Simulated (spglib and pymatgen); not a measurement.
Na$_{2}$Tl: orthorhombic, a = 8.8638 Å, b = 13.8753 Å, c = 11.5483 Å, α = 90.00°, β = 90.00°, γ = 90.00°.

### Question
Compute d for (1 -1 1) and (2 -1 0) and their interplanar angle.

### Answer
d(1 -1 1) = 6.272 Å, d(2 -1 0) = 4.222 Å, angle between normals 35.7°; both lie in the zone [121].

### Question
Give the spacings of the planes (3 -2 -1) and (3 -2 0) and the angle between them.

### Answer
d(3 -2 -1) = 2.646 Å, d(3 -2 0) = 2.718 Å, angle between normals 13.2°; both lie in the zone [-2 -3 0].

### Question
Give the spacings of the planes (3 2 -1) and (-1 2 2) and the angle between them.

### Answer
d(3 2 -1) = 2.646 Å, d(-1 2 2) = 3.968 Å, angle between normals 109.9°; both lie in the zone [6 -5 8].

Structure: Materials Project mp-30795, relaxed with DFT. Analysis: spglib and pymatgen, 0.01 Å.
